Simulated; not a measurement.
A self-consistent single point of Ag₂ZnS₄N₄C₄ (P1, 30 atoms in the cell) with the unnamed code

Level of theory: LDA (PW92), default PAW files made with PBE (plane waves; the unnamed code).

Input as run:

Input for the unnamed code:
```yaml
# ZnAg2C4(SN)4
crystal:
  lattice:
    - [9.860000, -3.851500, 0.000000]
    - [9.860000, 3.851500, 0.000000]
    - [-0.887075, 0.000000, 7.702085]
  atoms:
    - { symbol: Ag, position: [0.110992, 0.292916, 0.277599] }
    - { symbol: Ag, position: [0.694563, 0.892168, 0.228191] }
    - { symbol: Ag, position: [0.892455, 0.696889, 0.731610] }
    - { symbol: Ag, position: [0.306035, 0.105702, 0.770420] }
    - { symbol: Zn, position: [0.325834, 0.662420, 0.243384] }
    - { symbol: Zn, position: [0.672954, 0.325254, 0.752095] }
    - { symbol: S, position: [0.410557, 0.196154, 0.394771] }
    - { symbol: S, position: [0.800318, 0.599928, 0.099288] }
    - { symbol: S, position: [0.581013, 0.826888, 0.617948] }
    - { symbol: S, position: [0.171451, 0.421098, 0.892338] }
    - { symbol: S, position: [0.037138, 0.240929, 0.536326] }
    - { symbol: S, position: [0.767484, 0.973911, 0.969272] }
    - { symbol: S, position: [0.965857, 0.768248, 0.483337] }
    - { symbol: S, position: [0.244349, 0.014835, 0.038738] }
    - { symbol: N, position: [0.412357, 0.441691, 0.318834] }
    - { symbol: N, position: [0.559936, 0.588497, 0.189660] }
    - { symbol: N, position: [0.584839, 0.558721, 0.678228] }
    - { symbol: N, position: [0.437470, 0.418879, 0.808494] }
    - { symbol: N, position: [0.218122, 0.858758, 0.426610] }
    - { symbol: N, position: [0.133920, 0.787631, 0.085183] }
    - { symbol: N, position: [0.780236, 0.137736, 0.562049] }
    - { symbol: N, position: [0.864729, 0.223840, 0.907583] }
    - { symbol: C, position: [0.403117, 0.347575, 0.334112] }
    - { symbol: C, position: [0.675425, 0.578018, 0.146883] }
    - { symbol: C, position: [0.590715, 0.657584, 0.654814] }
    - { symbol: C, position: [0.345623, 0.401046, 0.833985] }
    - { symbol: C, position: [0.160697, 0.009012, 0.471605] }
    - { symbol: C, position: [0.985256, 0.866941, 0.042346] }
    - { symbol: C, position: [0.858399, 0.968023, 0.536357] }
    - { symbol: C, position: [0.008161, 0.138707, 0.967940] }
basis:
  ecutwfc: 420.0 eV
kpoints:
  mp_grid: { grid: [2, 2, 2] }
hamiltonian:
  xc: lda
  pseudopotentials: { kind: paw }
scf:
  occupations: { method: cold, width: 0.1 eV }
output:
  forces: true
  eigenvalues: true
  stress: true
```

Output, abridged:

```
WARN dft: RAYON_NUM_THREADS=1 ignored (pool sized by the plan → 1); use --threads N
Pseudopotentials: kind: paw
Pseudopotential: Ag, paw, valence charge 19
Pseudopotential: Zn, paw, valence charge 12
Pseudopotential: S, paw, valence charge 6
Pseudopotential: N, paw, valence charge 5
Pseudopotential: C, paw, valence charge 4
Crystal: 30 atoms, lattice volume = 584.986 Å³
Basis set: ecut = 420 eV, 11397 PW (Γ)
Bands: 140, of which v1, the nominal top of the filled ones, is band 110 counted from 1 (109 counted from 0)
Symmetry: 1 space group operations
Space group: P1 (ITA 1), of the structure as read, at distance tolerance 8.4e-5 Å
k-points: 8
PAW frozen core: Ag, regenerated for the run's functional, and the local potential with it
PAW frozen core: Zn, regenerated for the run's functional, and the local potential with it
PAW frozen core: S, regenerated for the run's functional, and the local potential with it
PAW frozen core: N, regenerated for the run's functional, and the local potential with it
PAW frozen core: C, regenerated for the run's functional, and the local potential with it
Initial density: superposition of atomic densities (neutral atoms: chi_scale 0, normalization atom), corrected by the library's trained network
Initial wavefunctions: pseudopotential atomic-orbital guess
Eigensolver: davidson
Functional: x = slater, c = lda
SCF iter   1: F=—  HF=-48205.310076 eV  |F-HF|=—  |Δ(HF+E_count)|=         —  Δρ=8.28e-3  dr2=3.90e-1  ethr=1.77e-3  ⟨swp⟩=6.6  Hψ=4991  notcnv=0  defer=1
all-band conjugate gradients solve this SCF's bands
preconditioner: auto → Resta (q_TF=auto, 2.318 Å⁻¹)
SCF iter   2: F=—  HF=-48205.208793 eV  |F-HF|=—  |Δ(HF+E_count)|=   1.01e-1  S|Δr|=    0.00e0  Δρ=3.57e-3  dr2=8.66e-2  ethr=1.77e-4  ⟨swp⟩=2.0  Hψ=1786  notcnv=0  defer=3
SCF iter   3: F=—  HF=-48205.189441 eV  |F-HF|=—  |Δ(HF+E_count)|=   1.94e-2  S|Δr|=    0.00e0  Δρ=2.19e-3  dr2=2.56e-2  ethr=3.94e-5  ⟨swp⟩=2.0  Hψ=1646  notcnv=0  defer=3
SCF iter   4: F=—  HF=-48205.183542 eV  |F-HF|=—  |Δ(HF+E_count)|=   5.90e-3  S|Δr|=    0.00e0  Δρ=7.47e-4  dr2=3.90e-3  ethr=1.17e-5  ⟨swp⟩=2.0  Hψ=1682  notcnv=0  defer=3
SCF iter   5: F=—  HF=-48205.182901 eV  |F-HF|=—  |Δ(HF+E_count)|=   6.41e-4  S|Δr|=    0.00e0  Δρ=2.83e-4  dr2=5.65e-4  ethr=1.77e-6  ⟨swp⟩=2.0  Hψ=1665  notcnv=0  defer=11
SCF iter   6: F=—  HF=-48205.183051 eV  |F-HF|=—  |Δ(HF+E_count)|=   1.50e-4  S|Δr|=    0.00e0  Δρ=1.80e-4  dr2=2.30e-4  ethr=2.57e-7  ⟨swp⟩=2.0  Hψ=1812  notcnv=0  defer=18
SCF iter   7: F=—  HF=-48205.183062 eV  |F-HF|=—  |Δ(HF+E_count)|=   1.14e-5  S|Δr|=    0.00e0  Δρ=6.16e-5  dr2=3.32e-5  ethr=1.05e-7  ⟨swp⟩=2.0  Hψ=1659  notcnv=0  defer=18
SCF iter   8: F=—  HF=-48205.183641 eV  |F-HF|=—  |Δ(HF+E_count)|=   5.79e-4  S|Δr|=    0.00e0  Δρ=2.96e-5  dr2=7.78e-6  ethr=1.51e-8  ⟨swp⟩=2.0  Hψ=1664  notcnv=0  defer=19
SCF iter   9: F=—  HF=-48205.183643 eV  |F-HF|=—  |Δ(HF+E_count)|=   2.31e-6  S|Δr|=    0.00e0  Δρ=1.43e-5  dr2=1.70e-6  ethr=3.54e-9  ⟨swp⟩=2.0  Hψ=1683  notcnv=0  defer=19
SCF iter  10: F=—  HF=-48205.183643 eV  |F-HF|=—  |Δ(HF+E_count)|=   5.28e-7  S|Δr|=    0.00e0  Δρ=7.71e-6  dr2=4.70e-7  ethr=7.72e-10  ⟨swp⟩=2.0  Hψ=1659  notcnv=0  defer=19
SCF iter  11: F=—  HF=-48205.183644 eV  |F-HF|=—  |Δ(HF+E_count)|=   1.69e-7  S|Δr|=    0.00e0  Δρ=3.35e-6  dr2=1.03e-7  ethr=2.14e-10  ⟨swp⟩=2.0  Hψ=1635  notcnv=0  defer=19
SCF iter  12: F=-48205.183644 eV  HF=-48205.183644 eV  |F-HF|=2.95e-8  |Δ(HF+E_count)|=   6.56e-8  S|Δr|=    0.00e0  Δρ=2.73e-6  dr2=5.37e-8  ethr=4.55e-11  ⟨swp⟩=10.9  Hψ=5217  notcnv=0
SCF 1 converged in 12 iterations: F = -48205.183644 eV  dr2 = 5.37e-8
SCF converged after 12 iterations
Stability not checked (fill_not_monotonic)
Free energy (F): -48205.183644 eV
Harris-Foulkes:  -48205.183644 eV  (|F-HF|=2.95e-8)
Internal energy: -48205.183644 eV  (E = F + TS)
E sigma→0 (E₀):  -48205.183644 eV
Fermi energy:    4.327041 eV
Step filling:    the computed levels leave a gap of 2.5163 eV = 25.2 smearing widths
--- Per-component energies (eV) ---
  E_band       = -2446.227417
  E_kinetic    = 4937.383747
  E_local      = -25986.579377  (includes V_loc(G=0)·N_el)
  E_nonlocal   = 2450.779214
  E_hartree    = 10825.481860
  E_xc         = -2585.019861
  E_vxc        = -2766.944683  (∫ρ·V_xc dr)
  E_paw        = -24835.832509  (= ΣΔE_a)
  E_vpaw       = -2731.826024  (= ΣTr[D̂ρ^β])
  E_aug_tail   = 0.001176  (compensation charges beyond the density's cutoff)
  E_ewald      = -13019.779999
  E_core_change = 8.382105  (= ΣΔE_core)
  E_smearing   = 0.000000  (= −TS)
  E_closure    = -0.000000  (closes the sum)
  Σ components = -48205.183644   (vs F -48205.183644, Δ=0.00e0)
--- Forces (eV/Å), atoms counted from 1 ---
  atom   1  Ag     0.00909072    -0.15144662    -0.36643524
  atom   2  Ag     0.14042747     0.15448573     0.03157735
  atom   3  Ag    -0.15131798     0.18992975     0.18386200
  atom   4  Ag    -0.15665832     0.34991722     0.29121764
  atom   5  Zn     1.53134154    -1.51283376     1.11408835
  atom   6  Zn    -0.56144622     1.19045967    -1.41220608
   [... 19 lines left out ...]
  atom  26  C     -3.12871684     2.15846492     0.98226532
  atom  27  C     -2.76628552    -0.92238190    -0.85832520
  atom  28  C     -3.47235705     4.05815790    -1.91690253
  atom  29  C      8.39860007     9.22788835     2.18262114
  atom  30  C      4.83193182    -6.46242706     2.75706335
  max |Σ_I F_I| component: 7.99e-5 eV/Å
--- Stress (GPa, compression-positive) ---
       -3.556889      -0.827626      -0.304784
       -0.827626      -5.008951      -1.958383
       -0.304784      -1.958383      -1.806869
  P = ⅓ Tr σ = -3.4576 GPa (-34.576 kbar)
  The stress holds the Pulay correction. Without it, at fixed plane waves, as pw.x and ABINIT print it: P = -3.7384 GPa
--- Band table (eV; the first three rows and the last of 8) ---
  k-point 0: bands = ["-87.1570", "-87.0516", "-86.9182", "-86.8420", "-50.7737", "-50.7308", "-50.6870", "-50.6591", "-50.6202", "-50.6033", "-50.5447", "-50.4869", "-50.4428", "-50.4338", "-50.4192", "-50.4009", "-15.4822", "-15.2763", "-15.1487", [...]
  k-point 1: bands = ["-87.1570", "-87.0516", "-86.9182", "-86.8420", "-50.7737", "-50.7308", "-50.6870", "-50.6591", "-50.6202", "-50.6033", "-50.5447", "-50.4869", "-50.4428", "-50.4338", "-50.4192", "-50.4009", "-15.4809", "-15.2761", "-15.1494", [...]
  k-point 2: bands = ["-87.1570", "-87.0516", "-86.9182", "-86.8420", "-50.7737", "-50.7308", "-50.6870", "-50.6591", "-50.6202", "-50.6033", "-50.5447", "-50.4869", "-50.4428", "-50.4338", "-50.4192", "-50.4009", "-15.4811", "-15.2734", "-15.1523", [...]
  k-point 7: bands = ["-87.1570", "-87.0516", "-86.9182", "-86.8420", "-50.7737", "-50.7308", "-50.6870", "-50.6591", "-50.6202", "-50.6033", "-50.5447", "-50.4869", "-50.4428", "-50.4338", "-50.4192", "-50.4009", "-15.4808", "-15.2760", "-15.1495", [...]
```

The run converged in 12 iterations.

The starting cell comes from a database of published, mostly measured structures (it also holds non-ambient and calculated ones), without a prior relaxation at this level. Its atoms were displaced at random from the sites of space group no. 15. With a pressure of about -3 GPa the cell is away from its equilibrium volume at this level. Forces in this geometry exceed 1 eV/Å. The unnamed code's pressure includes its estimate of the finite-basis (Pulay) stress.

Cost on one core of a shared machine: roughly 50 s.
